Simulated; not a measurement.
Dissociation curve of GaB, lowest triplet found (which spin is the ground state isn't settled by this scan).

Levels of theory: CASSCF(6,8)/aug-cc-pVDZ.

The active space was taken from AVAS on the full valence shells. The lowest solution found at each distance is kept, so the active orbitals can change their character along the curve. Natural occupation numbers of the active orbitals:

```
R / Å                              occupations
-----  ---------------------------------------
1.49   1.97 1.78 0.99 0.99 0.20 0.04 0.04 0.01
1.60   1.97 1.77 0.98 0.98 0.20 0.04 0.04 0.01
1.72   1.97 1.78 0.98 0.98 0.19 0.04 0.04 0.02
1.80   1.97 1.79 0.98 0.98 0.18 0.05 0.05 0.02
1.88   1.96 1.79 0.98 0.98 0.18 0.05 0.05 0.02
1.97   1.96 1.80 0.97 0.97 0.16 0.05 0.05 0.02
2.01   1.96 1.81 0.97 0.97 0.16 0.05 0.05 0.02
2.07   1.96 1.81 0.97 0.97 0.15 0.06 0.06 0.02
2.15   1.96 1.82 0.97 0.97 0.14 0.06 0.06 0.02
```

The scan ran from 1.49 to 7.04 Å; beyond the distances shown full CI changes its symmetry label.
